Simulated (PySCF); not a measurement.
Gas-phase reaction: 4 AlH(CH3)2 + 3 H2 + C4H2 → 4 Al(CH3)3

Method: PySCF energies plus ideal-gas RRHO corrections (1 bar). † marks an energy on the PBE0/def2-TZVP geometry and frequencies; other levels use their own. 6-31G* has spherical d functions here. All species are closed-shell singlets. B3LYP is the form with VWN-RPA correlation. Methyl groups turn as free rotors in AlH(CH3)2, Al(CH3)3. AlH(CH3)2: computed as isolated molecules; such fragments, hydroxides, amides, oligomers or adducts are transient or little studied in the gas. The harmonic model lacks anharmonicity and excited electronic states, which grow with temperature; levels with a mode under 35 cm⁻¹ are left out.

| level | ΔE electronic, kJ | ΔH°(298 K), kJ | ΔS°(298 K), J/K | ΔG°(800 K), kJ |
|---|---|---|---|---|
| B3LYP/def2-TZVP† | -769 | -668 | -490 | -261 |
| HF/6-31G* | -798 | -691 | -487 | -287 |
| M06-2X/def2-TZVP† | -839 | -738 | -490 | -331 |
| PBE/def2-SVP | -831 | -734 | -490 | -328 |
| PBE/def2-TZVP† | -814 | -712 | -490 | -306 |
| PBE0/def2-QZVP† | -872 | -771 | -490 | -364 |
| PBE0/def2-SVP† | -892 | -791 | -490 | -385 |
| PBE0/def2-TZVP | -867 | -765 | -490 | -359 |
| r2SCAN/def2-TZVP† | -840 | -739 | -490 | -333 |
| LDA/def2-TZVP† | -938 | -837 | -490 | -431 |
ΔH° is lowest at LDA/def2-TZVP† and highest at B3LYP/def2-TZVP†. No reference value is set beside these.
